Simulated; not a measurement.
## Converging shifted k-point meshes: TaCu3Te4 (R3m, 8 atoms in the cell)

```xyz
8
Lattice="5.9419 0.0000 0.0000 0.0000 5.9419 0.0000 0.0000 0.0000 5.9419" Properties=species:S:1:pos:R:3 pbc="T T T"
Ta     0.0289     0.0289     0.0289
Cu     0.0000     2.9710     0.0000
Cu     2.9710     0.0000     0.0000
Cu     0.0000     0.0000     2.9710
Te     1.5240     4.4179     4.4179
Te     4.4179     4.4179     1.5240
Te     4.4179     1.5240     4.4179
Te     1.5240     1.5240     1.5240
```

Computed with LDA (PW92), default PAW files made with PBE (plane waves).

Base settings: basis.ecutwfc = 420 eV; kpoints.mp_grid.grid = 4 4 4; hamiltonian.xc = lda; hamiltonian.pseudopotentials = {kind: paw} (the program's default PAW files); scf.occupations.method = fixed.

In this ladder: kpoints.mp_grid.shift = 0.5 0.5 0.5.

Shifted meshes do not hold Γ, so a gap read on them misses any band edge there.

Only quantities that move along the ladder and can be compared are tabulated.

The count of work is k-points × plane waves × bands × iterations; it is no time. Core times come from one kind of shared machine, to one figure; runs under 30 s give none.

The starting cell comes from a database of computed structures (which also holds hypothetical and non-ambient phases and stackings), without a prior relaxation at this level. Its lattice was rescaled by up to half a per cent. One atom was moved a little off its site on purpose. Spin-orbit coupling is off. In the base run, with a pressure of about -3 GPa the cell is away from its equilibrium volume at this level. The program's pressure includes its estimate of the finite-basis (Pulay) stress.

```csv
kpoints.mp_grid.grid,free energy less the last step's (meV/atom),pressure (GPa),largest difference of a force vector from the last step's (eV/Å),gap on the mesh (eV),count of work / last,core time / last (rough)
1 1 1,321.63,-1.53,1.011,2.164,0.0076,–
2 2 2,1.61,-3.34,0.101,2.044,0.012,–
3 3 3,1.04,-3.23,0.003,1.348,0.033,–
4 4 4,0.02,-3.25,0.001,1.546,0.055,–
5 5 5,0.01,-3.25,0.000,1.210,0.10,–
6 6 6,0.00,-3.25,0.000,1.308,0.15,0.1
7 7 7,0.00,-3.25,0.000,1.155,0.24,0.2
8 8 8,0.00,-3.25,0.000,1.218,0.33,0.2
9 9 9,0.00,-3.25,0.000,1.132,0.47,0.4
10 10 10,0.00,-3.25,0.000,1.175,0.60,0.4
11 11 11,0.00,-3.25,0.000,1.120,0.80,0.5
12 12 12,0.00,-3.25,0.000,1.151,1.0,1
```

Coarsest kpoints.mp_grid.grid that holds the free energy within 2 meV/atom of the last step, with all finer ones: 2 2 2, at 0.012 of the last step's count of work; the step before is off by 320 meV/atom.

Coarsest kpoints.mp_grid.grid that holds the pressure within 0.1 GPa of the last step, with all finer ones: 2 2 2, at 0.012 of the last step's count of work; the step before is off by 1.7 GPa.

The gap on the mesh jumps up and down from mesh to mesh; it is no smooth measure of convergence.

Keys are those of the program.
